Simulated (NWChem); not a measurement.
# C3H4ClF; SMILES FC1(Cl)CC1

```xyz
9

F      1.5008    -0.4631     0.0000
C      0.1739    -0.2431     0.0000
Cl    -0.1871     1.4755     0.0000
C     -0.6826    -1.1819    -0.7607
C     -0.6826    -1.1819     0.7607
H     -1.5552    -0.7803    -1.2805
H     -0.1659    -2.0004    -1.2692
H     -1.5552    -0.7803     1.2805
H     -0.1659    -2.0004     1.2692
```
Atoms are numbered in this order, from 1.

All runs: NWChem. STO-3G and 3-21G are far too small for this property and stand as cheap habits. All runs use the structure optimised with PBE0/def2-SVP. B3LYP is NWChem's, with the RPA form of VWN correlation. Field at 589 nm.

For level B3LYP/def2-SVP:

isotropic polarisability (bohr³): 39.5
anisotropy (bohr³): 12.6

### Question
How do the values read with level B3LYP/STO-3G instead?

### Answer
| Item | Result |
|---|---|
| isotropic polarisability (bohr³) | 20.1 |
| anisotropy (bohr³) | 11.0 |
